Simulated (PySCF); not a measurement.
Gas-phase reaction: GeHCl3 + 6 GeH3 = 3 GeHCl + 4 GeH4

Method: PySCF energies plus ideal-gas RRHO corrections (1 bar). † marks an energy on the PBE0/def2-TZVP geometry and frequencies; other levels use their own. MP2 and CCSD(T) freeze the core. 6-31G* has spherical d functions here. Open shells (unrestricted): GeH3 (multiplicity 2); the rest are closed-shell singlets. Ge: all electrons, no relativistic terms. GeH3, GeHCl: computed as isolated molecules; such fragments, hydroxides, amides, oligomers or adducts are transient or little studied in the gas. MP2 isn't extrapolated to the basis-set limit. CCSD(T) isn't extrapolated to the basis-set limit.

```json
[
 {"level": "BLYP/def2-TZVP†", "ΔH°(298 K), kJ": "?"},
 {"level": "CCSD(T)/def2-TZVPP†", "ΔH°(298 K), kJ": "-450"},
 {"level": "HF/6-31G*", "ΔH°(298 K), kJ": "-289"},
 {"level": "HF/def2-TZVP†", "ΔH°(298 K), kJ": "?"},
 {"level": "M06-2X/def2-TZVP†", "ΔH°(298 K), kJ": "?"},
 {"level": "MP2/def2-SVP†", "ΔH°(298 K), kJ": "?"},
 {"level": "PBE/def2-TZVP†", "ΔH°(298 K), kJ": "-478"},
 {"level": "PBE0/def2-QZVP†", "ΔH°(298 K), kJ": "-435"},
 {"level": "PBE0/def2-TZVP", "ΔH°(298 K), kJ": "-438"},
 {"level": "r2SCAN/def2-TZVP†", "ΔH°(298 K), kJ": "-400"},
 {"level": "ωB97M-V/def2-TZVP†", "ΔH°(298 K), kJ": "-484"}
]
```

Question: Fill in the missing entries.

Answer: 
- BLYP/def2-TZVP†, ΔH°(298 K), kJ: -534
- HF/def2-TZVP†, ΔH°(298 K), kJ: -274
- M06-2X/def2-TZVP†, ΔH°(298 K), kJ: -394
- MP2/def2-SVP†, ΔH°(298 K), kJ: -383
